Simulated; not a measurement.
Output of a run (abridged):

```
WARN the atoms were moved onto the symmetric positions of the space group found under crystal.symmetry.tolerance 1.0e-5 (fractional …
WARN dft: RAYON_NUM_THREADS=1 ignored (pool sized by the plan → 1); use --threads N
Pseudopotentials: kind: paw
Pseudopotential: Mg, paw, valence charge 10
Pseudopotential: Ga, paw, valence charge 13
Crystal: 8 atoms, lattice volume = 375.562 Å³
Basis set: ecut = 420.4159175005146 eV, 7363 PW (Γ), exchange–correlation on 72×72×250 points (8 copies of the dense FFT grid, shifted against one another)
Bands: 56, of which v1, the nominal top of the filled ones, is band 46 counted from 1 (45 counted from 0)
Symmetry: 6 space group operations
k-points: 5 of 25 (time reversal used)
Initial density: superposition of atomic densities (neutral atoms: chi_scale 0, normalization atom), corrected by the library's trained network
Initial wavefunctions: pseudopotential atomic-orbital guess
Eigensolver: davidson
Functional: x = pbe(κ = 0.804, μ = 0.2195149727645171), c = pbe(β = 0.06672455060314922)
SCF iter   1: F=—  HF=-22823.880485 eV  |F-HF|=—  |Δ(HF+E_count)|=         —  Δρ=1.35e-3  dr2=4.29e-2  ethr=1.77e-3  p=0.000 e·Å  D=1.33e-6 V/Å  ΔV_dip=-0.00 eV  dr2_dipole=1.21e-6  V_vac-E_F(+/−)=4.04/4.05 eV  ⟨swp⟩=8.8  Hψ=1223  notcnv=0
all-band conjugate gradients solve this SCF's bands
efield: sawtooth ramp at fractional position 0.9500 (placed from the atoms, in the widest stretch of the axis that holds none …
preconditioner: auto → LDOS
SCF iter   2: F=—  HF=-22823.881561 eV  |F-HF|=—  |Δ(HF+E_count)|=   1.08e-3  S|Δr|=    0.00e0  Δρ=5.17e-4  dr2=2.54e-3  ethr=4.66e-5  p=0.000 e·Å  D=7.51e-7 V/Å  ΔV_dip=-0.00 eV  dr2_dipole=3.82e-7  V_vac-E_F(+/−)=3.98/3.99 eV  ⟨swp⟩=2.0  Hψ=357  [...]
SCF iter   3: F=—  HF=-22823.882348 eV  |F-HF|=—  |Δ(HF+E_count)|=   7.87e-4  S|Δr|=    0.00e0  Δρ=4.13e-4  dr2=1.56e-3  ethr=2.76e-6  p=-0.000 e·Å  D=-3.92e-6 V/Å  ΔV_dip=0.00 eV  dr2_dipole=1.52e-7  V_vac-E_F(+/−)=3.96/3.97 eV  ⟨swp⟩=2.0  Hψ=366  [...]
SCF iter   4: F=—  HF=-22823.882071 eV  |F-HF|=—  |Δ(HF+E_count)|=   2.77e-4  S|Δr|=    0.00e0  Δρ=1.96e-4  dr2=1.29e-4  ethr=1.70e-6  p=0.000 e·Å  D=1.37e-6 V/Å  ΔV_dip=-0.00 eV  dr2_dipole=4.84e-8  V_vac-E_F(+/−)=3.95/3.96 eV  ⟨swp⟩=2.0  Hψ=412  [...]
SCF iter   5: F=—  HF=-22823.882009 eV  |F-HF|=—  |Δ(HF+E_count)|=   6.29e-5  S|Δr|=    0.00e0  Δρ=4.30e-5  dr2=1.42e-5  ethr=1.41e-7  p=0.000 e·Å  D=2.43e-6 V/Å  ΔV_dip=-0.00 eV  dr2_dipole=1.15e-8  V_vac-E_F(+/−)=3.95/3.95 eV  ⟨swp⟩=2.0  Hψ=412  [...]
SCF iter   6: F=—  HF=-22823.881935 eV  |F-HF|=—  |Δ(HF+E_count)|=   7.32e-5  S|Δr|=    0.00e0  Δρ=1.68e-5  dr2=1.86e-6  ethr=1.54e-8  p=0.000 e·Å  D=1.38e-6 V/Å  ΔV_dip=-0.00 eV  dr2_dipole=2.36e-9  V_vac-E_F(+/−)=3.95/3.95 eV  ⟨swp⟩=2.0  Hψ=314  [...]
SCF iter   7: F=—  HF=-22823.881936 eV  |F-HF|=—  |Δ(HF+E_count)|=   1.02e-6  S|Δr|=    0.00e0  Δρ=4.94e-6  dr2=1.44e-7  ethr=2.02e-9  p=0.000 e·Å  D=1.40e-6 V/Å  ΔV_dip=-0.00 eV  dr2_dipole=5.22e-10  V_vac-E_F(+/−)=3.95/3.95 eV  ⟨swp⟩=2.0  Hψ=412  [...]
SCF iter   8: F=-22823.881937 eV  HF=-22823.881937 eV  |F-HF|=2.54e-9  |Δ(HF+E_count)|=   1.78e-7  S|Δr|=    0.00e0  Δρ=1.83e-6  dr2=1.66e-8  ethr=1.09e-10  p=0.000 e·Å  D=1.31e-6 V/Å  ΔV_dip=-0.00 eV  dr2_dipole=5.24e-11  V_vac-E_F(+/−)=3.95/3.95 [...]
WARN: efield: at this solve's end the planar-averaged density reaches 6.17e-4 e/Å³ inside the ramp window [0.8945, 0.1055] (bound 1e-5 e/Å³) …
SCF 1 converged in 8 iterations: F = -22823.881937 eV  dr2 = 1.66e-8
SCF converged after 8 iterations
Stability not checked (fill_not_monotonic)
Free energy (F): -22823.881937 eV
Harris-Foulkes:  -22823.881937 eV  (|F-HF|=2.54e-9)
Internal energy: -22823.871787 eV  (E = F + TS)
E sigma→0 (E₀):  -22823.878553 eV
Entropy (-TS):   -0.010150 eV (-1.269 meV/atom)
Fermi energy:    1.047669 eV
Dipole field:    D = 0.000008 V/Å  (p = 0.000017 e·Å, saw-weighted, corrected)
Work function:   Φ+ = withheld (plateau slope 5.8e-2 eV/Å)   Φ− = withheld (plateau slope 4.2e-2 eV/Å)
Levels:          The Fermi level and band energies are counted from a zero that moves with the ramp; work functions are not
Vacuum region:   at the solve's end the planar-averaged density reaches 6.17e-4 e/Å³ inside the ramp window [0.8945, 0.1055] (bound 1e-5 e/Å³)
--- Per-component energies (eV) ---
  E_band       = -2185.758566
  E_kinetic    = 752.541753
  E_local      = -35678.294629  (includes V_loc(G=0)·N_el)
  E_nonlocal   = 2066.610052
  E_hartree    = 16385.668707
  E_xc         = -386.477849
  E_vxc        = -372.366260  (∫ρ·V_xc dr)
  E_paw        = -9106.177493  (= ΣΔE_a)
  E_vpaw       = -1725.597614  (= ΣTr[D̂ρ^β])
  E_aug_tail   = -0.000496  (compensation charges beyond the density's cutoff)
  E_efield     = 0.000000  (sawtooth field / dipole correction)
  E_vefield    = 0.000000  (∫n·V_field dr)
  E_ewald      = 3142.258168
  E_smearing   = -0.010150  (= −TS)
  E_closure    = 0.000000  (closes the sum)
  Σ components = -22823.881937   (vs F -22823.881937, Δ=0.00e0)
--- Forces (eV/Å), atoms counted from 1 ---
  atom   1  Mg    -0.00000000     0.00000000    -0.10794418
  atom   2  Mg     0.00000000    -0.00000000     0.10339886
  atom   3  Mg     0.00000000     0.00000000    -0.10313612
  atom   4  Mg    -0.00000000    -0.00000000     0.10768297
  atom   5  Ga     0.00000000     0.00000000    -0.20557927
  atom   6  Ga     0.00000000    -0.00000000    -0.23005320
  atom   7  Ga     0.00000000     0.00000000     0.22979070
  atom   8  Ga     0.00000000    -0.00000000     0.20583829
  max |Σ_I F_I| component: 1.95e-6 eV/Å
--- Band table (eV; the first three rows and the last of 5) ---
  k-point 0: bands = ["-75.0144", "-75.0144", "-74.7651", "-74.7650", "-41.7921", "-41.7921", "-41.7606", "-41.7606", "-41.7606", "-41.7606", "-41.5215", "-41.5209", "-41.5209", "-41.5205", "-41.5204", "-41.5204", "-13.6622", "-13.6597", "-13.6462", [...]
  k-point 1: bands = ["-75.0144", "-75.0144", "-74.7651", "-74.7650", "-41.7921", "-41.7921", "-41.7606", "-41.7606", "-41.7606", "-41.7606", "-41.5214", "-41.5210", "-41.5209", "-41.5204", "-41.5204", "-41.5204", "-13.6610", "-13.6588", "-13.6459", [...]
  k-point 2: bands = ["-75.0144", "-75.0144", "-74.7651", "-74.7650", "-41.7921", "-41.7921", "-41.7607", "-41.7606", "-41.7606", "-41.7606", "-41.5214", "-41.5212", "-41.5210", "-41.5204", "-41.5204", "-41.5204", "-13.6587", "-13.6575", "-13.6453", [...]
  k-point 4: bands = ["-75.0144", "-75.0144", "-74.7651", "-74.7650", "-41.7921", "-41.7921", "-41.7607", "-41.7606", "-41.7606", "-41.7606", "-41.5213", "-41.5213", "-41.5210", "-41.5204", "-41.5204", "-41.5204", "-13.6577", "-13.6571", "-13.6446", [...]
```

The structure:

```xyz
8
Lattice="4.9062 0.0000 0.0000 -2.4531 4.2489 0.0000 0.0000 0.0000 18.0164" Properties=species:S:1:pos:R:3 pbc="T T T"
Mg     0.0000     2.8326     5.0000
Mg     2.4531     1.4163     7.6721
Mg     0.0000     2.8326    10.3442
Mg     2.4531     1.4163    13.0164
Ga     0.0000     2.8326     7.6721
Ga     2.4531     1.4163     5.0000
Ga     0.0000     2.8326    13.0164
Ga     2.4531     1.4163    10.3442
```

### Question
Write an input that gives this output.

### Answer
Other spellings and defaults could give the same log, and not every line can be read from it. The input that was run (DFT, PBE, plane waves, default PAW files):

Input for the program:
```yaml
# GaMg
crystal:
  lattice:
    - [4.906160, 0.000000, 0.000000]
    - [-2.453080, 4.248859, 0.000000]
    - [0.000000, 0.000000, 18.016400]
  atoms:
    - { symbol: Mg, position: [0.333333, 0.666667, 0.277525] }
    - { symbol: Mg, position: [0.666667, 0.333333, 0.425840] }
    - { symbol: Mg, position: [0.333333, 0.666667, 0.574155] }
    - { symbol: Mg, position: [0.666667, 0.333333, 0.722475] }
    - { symbol: Ga, position: [0.333333, 0.666667, 0.425840] }
    - { symbol: Ga, position: [0.666667, 0.333333, 0.277525] }
    - { symbol: Ga, position: [0.333333, 0.666667, 0.722475] }
    - { symbol: Ga, position: [0.666667, 0.333333, 0.574155] }
basis:
  ecutwfc: 30.9 Ry
kpoints:
  mp_grid:
    grid: [5, 5, 1]
hamiltonian:
  xc: pbe
  pseudopotentials:
    kind: paw
efield:
  axis: 3
  dipole_correction: true
scf:
  occupations:
    method: cold
    width: 0.0073 Ry
output:
  forces: true
  eigenvalues: true
```

The starting cell comes from a database of computed structures (which also holds hypothetical and non-ambient phases and stackings), without a prior relaxation at this level. The slab is cut from that crystal, and its faces are unrelaxed.

The program is a first-principles code.
